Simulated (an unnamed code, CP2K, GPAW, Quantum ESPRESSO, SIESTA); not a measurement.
Code comparison for SrSi2Ag2 (P1, 5 atoms in the cell)

Self-consistent single point, at a second geometry (lattice scaled by 0.98). First geometry:

```xyz
5
Lattice="-2.1918 2.1918 5.2563 2.1918 -2.1918 5.2563 2.1918 2.1918 -5.2563" Properties=species:S:1:pos:R:3 pbc="T T T"
Sr     0.0153    -0.0197    -0.0284
Si     0.0212     0.0459     6.4506
Si     0.0115     0.0364     4.1042
Ag    -0.0167     2.1446     2.5844
Ag     2.1605    -0.0156     2.6579
```

Shared settings, as the unnamed code writes them: kpoints.mp_grid.grid = 4 4 6; scf.occupations.method = fermi_dirac; scf.occupations.width = 0.05 eV. Potentials and cutoffs stand in the table.

```tsv
code	model	ΔF from the first geometry (meV/atom)	pressure (GPa)	largest force (eV/Å)	cutoff
unnamed code	PBEsol, PAW files made with PBE	-0.7	2.58	0.436	default
SIESTA	GGA PBEsol, numerical atomic orbitals DZP, PseudoDojo PBEsol standard norm-conserving potentials (rewritten from UPF to PSML)	24.0	6.70	0.669	grid 350 Ry
CP2K	PBEsol, GPW, DZVP-MOLOPT-SR-GTH basis, GTH-PBE potentials (GTH_POTENTIALS)	10.5	4.28	0.435	grid 500 Ry
Quantum ESPRESSO	PBEsol, GBRV 1.5 ultrasoft (PBESOL) pseudopotentials	-0.2	1.98	0.429	40 Ry
GPAW	PBEsol, GPAW PAW datasets PBEsol (made by gpaw-setup)	2.2	3.01	0.447	550 eV
```

For Quantum ESPRESSO (by 0.7 GPa) the energy change implies a higher mean pressure, against the two pressures, than for the other programs: a sign of finite-basis (Pulay) stress.

Size of the force on each atom (eV/Å): Sizes of forces hide their directions.

```
code                Sr1    Si2    Si3    Ag4    Ag5
----------------  -----  -----  -----  -----  -----
unnamed           0.264  0.335  0.436  0.365  0.254
SIESTA            0.416  0.476  0.669  0.420  0.311
CP2K              0.282  0.381  0.435  0.396  0.276
Quantum ESPRESSO  0.266  0.348  0.429  0.366  0.258
GPAW              0.267  0.340  0.447  0.371  0.259
```

The spread over the programs that give each value: ΔF from the first geometry within 24.7 meV/atom; pressure within 4.72 GPa; largest force within 0.240 eV/Å.

SIESTA and CP2K use small atom-centred bases, whose incompleteness enters pressures, forces and empty levels differently from a plane-wave cutoff. The unnamed code's pressure is given at a fixed set of plane waves, as the other plane-wave codes print theirs; with its correction for the finite basis it is 2.62 GPa. In the pressure, SIESTA (by 4.12) and CP2K (by 1.70) lie more than 1 GPa from the median of the plane-wave programs. In the force vectors, SIESTA (by 0.272) and CP2K (by 0.102) lie more than 0.08 eV/Å from the median of the plane-wave programs.

The starting cell comes from a database of computed structures (which also holds hypothetical and non-ambient phases and stackings), without a prior relaxation at this level. Its atoms were displaced at random from the sites of space group no. 139. For this run, on top of that: lattice scaled by 0.98.

Keys are those of the unnamed code.
